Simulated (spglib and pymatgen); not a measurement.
Space group Immm (No. 71); a = 4.621 Å, b = 7.371 Å, c = 15.411 Å, α = β = γ = 90.00°

```
atom  site  symmetry       x       y       z
----  ----  --------  ------  ------  ------
Sm      4j       mm2  0.0000  0.5000  0.1291
Sm      2a       mmm  0.0000  0.0000  0.0000
Ag      8l       m..  0.0000  0.3046  0.3293
Sn      4i       mm2  0.0000  0.0000  0.2156
Sn      4h       m2m  0.0000  0.1948  0.5000
```

Q: Generate every atomic position in the conventional cell.

A: 22 atoms, in fractional coordinates:

| atom | x | y | z |
|---|---|---|---|
| Sm | 0.0000 | 0.5000 | 0.1291 |
| Sm | 0.0000 | 0.5000 | 0.8709 |
| Sm | 0.5000 | 0.0000 | 0.3709 |
| Sm | 0.5000 | 0.0000 | 0.6291 |
| Sm | 0.0000 | 0.0000 | 0.0000 |
| Sm | 0.5000 | 0.5000 | 0.5000 |
| Ag | 0.0000 | 0.3046 | 0.3293 |
| Ag | 0.0000 | 0.3046 | 0.6707 |
| Ag | 0.0000 | 0.6954 | 0.3293 |
| Ag | 0.0000 | 0.6954 | 0.6707 |
| Ag | 0.5000 | 0.1954 | 0.1707 |
| Ag | 0.5000 | 0.1954 | 0.8293 |
| Ag | 0.5000 | 0.8046 | 0.1707 |
| Ag | 0.5000 | 0.8046 | 0.8293 |
| Sn | 0.0000 | 0.0000 | 0.2156 |
| Sn | 0.0000 | 0.0000 | 0.7844 |
| Sn | 0.5000 | 0.5000 | 0.2844 |
| Sn | 0.5000 | 0.5000 | 0.7156 |
| Sn | 0.0000 | 0.1948 | 0.5000 |
| Sn | 0.0000 | 0.8052 | 0.5000 |
| Sn | 0.5000 | 0.3052 | 0.0000 |
| Sn | 0.5000 | 0.6948 | 0.0000 |

Coordinates from mp-1205500 of the Materials Project (computed, not measured). By spglib and pymatgen, symprec 0.01 Å.
